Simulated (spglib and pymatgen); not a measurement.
K(SiAs)$_{3}$ in Pbam

```cif
data_As12K4Si12
_chemical_formula_sum 'K4 Si12 As12'
_space_group_name_H-M_alt 'Pbam'
_space_group_IT_number 55
_space_group_name_Hall '-P 2 2ab'
_cell_length_a 10.08242
_cell_length_b 19.29573
_cell_length_c 3.68216
_cell_angle_alpha 90.000
_cell_angle_beta 90.000
_cell_angle_gamma 90.000
loop_
_space_group_symop_operation_xyz
  'x, y, z'
  '-x, -y, -z'
  '-x, -y, z'
  'x, y, -z'
  'x+1/2, -y+1/2, -z'
  '-x+1/2, y+1/2, z'
  '-x+1/2, y+1/2, -z'
  'x+1/2, -y+1/2, z'
loop_
_atom_site_label
_atom_site_type_symbol
_atom_site_symmetry_multiplicity
_atom_site_Wyckoff_symbol
_atom_site_fract_x
_atom_site_fract_y
_atom_site_fract_z
_atom_site_occupancy
K1 K 4 g 0.30697 0.30410 0.00000 1
Si1 Si 4 h 0.40701 0.03575 0.50000 1
Si2 Si 4 g 0.11181 0.01478 0.00000 1
Si3 Si 4 g 0.17348 0.13167 0.00000 1
As1 As 4 h 0.10176 0.19639 0.50000 1
As2 As 4 h 0.28180 0.45932 0.50000 1
As3 As 4 g 0.41211 0.11370 0.00000 1
```

Task: How many optical modes are there at Γ, of which symmetry, and which show in IR and Raman spectra?

Result: Point group mmm, 28 atoms in the primitive cell, 84 modes. Γ = 14Ag + 14B1g + 7B2g + 7B3g + 7Au + 7B1u + 14B2u + 14B3u. Acoustic: B1u + B2u + B3u. IR active: 6B1u + 13B2u + 13B3u. Raman active: 14Ag + 14B1g + 7B2g + 7B3g. Silent: 7Au. (Labels as in phonopy's character tables, standard setting.)

The structure is the DFT-relaxed one (GGA, GGA+U or r2SCAN) of Materials Project entry mp-1211981. (spglib and pymatgen; tolerance 0.01 Å.)
